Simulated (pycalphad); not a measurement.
All values are pycalphad results on the COST 507 light-alloy database (1999) (1 atm), not direct measurements. The database dates from 1999; later assessments differ in places, in temperatures and in the compounds included. Amounts are mole fractions of atoms.

Problem. Give the equilibrium state of Cu-43.2Y (at.%) at 377 °C.

Solution. 
```
T = 650.00 K, P = 101325 Pa, N = 1 mol of atoms
G = -49527 J/mol, H = -12707 J/mol, S = 56.65 J/(mol K)  (SER reference)
chemical potentials (J/mol): Cu -44939, Y -55559
phase             fraction      x(Cu)       x(Y)
CUY                 0.5920     0.5000     0.5000
CU2Y_R              0.4080     0.6667     0.3333
```

Problem. Give the equilibrium state of Cu-43.2Y (at.%) at 902 °C.

Solution. 
```
T = 1175.00 K, P = 101325 Pa, N = 1 mol of atoms
G = -84680 J/mol, H = 14312 J/mol, S = 84.25 J/(mol K)  (SER reference)
chemical potentials (J/mol): Cu -80350, Y -90374
phase             fraction      x(Cu)       x(Y)
LIQUID              0.9845     0.5691     0.4309
CUY                 0.0155     0.5000     0.5000
```

Database names, with the compositions (at.%) that they take in these runs: CUY: Cu 50 Y 50; CU2Y_R: Cu 67 Y 33.
